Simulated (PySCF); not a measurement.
Gas-phase reaction: 3 BF(OH)₂ + 2 BF₃ ⇌ 3 BF₃.H₂O + B₂O₃

Computed with PySCF and rigid-rotor harmonic-oscillator thermochemistry at 1 bar. † marks an energy on the PBE0/def2-TZVP geometry and frequencies. MP2 freezes the core. All species are closed-shell singlets. B3LYP is the form with VWN-RPA correlation. Adducts (BF₃.H₂O) have no counterpoise correction, and HF, PBE, BLYP, B3LYP and PBE0 lack dispersion. BF(OH)₂, BF₃.H₂O: computed as isolated molecules; such fragments, hydroxides, amides, oligomers or adducts are transient or little studied in the gas. MP2 isn't extrapolated to the basis-set limit; its ΔH°(298 K) is 315.5 kJ in def2-SVP and 353.6 kJ in def2-TZVPP. The harmonic model lacks anharmonicity and excited electronic states, which grow with temperature; levels with a mode under 35 cm⁻¹ are left out. Internal rotation in BF(OH)₂, BF₃.H₂O is treated as a harmonic vibration of one conformer, which makes the entropy rough. Soft modes under 120 cm⁻¹ make the harmonic entropy rough for B₂O₃.

| level | ΔE electronic, kJ | ΔH°(298 K), kJ | ΔS°(298 K), J/K | ΔG°(1000 K), kJ |
|---|---|---|---|---|
| B3LYP/def2-TZVP† | 380 | 377 | -90 | 451 |
| BLYP/def2-TZVP† | 361 | 358 | -90 | 432 |
| HF/def2-TZVP† | 453 | 450 | -90 | 524 |
| MP2/def2-TZVPP† | 356 | 354 | -90 | 428 |
| PBE0/def2-QZVP† | 391 | 388 | -90 | 462 |
| ωB97M-V/def2-TZVP† | 364 | 362 | -90 | 436 |
| ωB97X-V/def2-TZVP† | 377 | 374 | -90 | 448 |
ΔH° is lowest at MP2/def2-TZVPP† and highest at HF/def2-TZVP†. No reference value is set beside these.
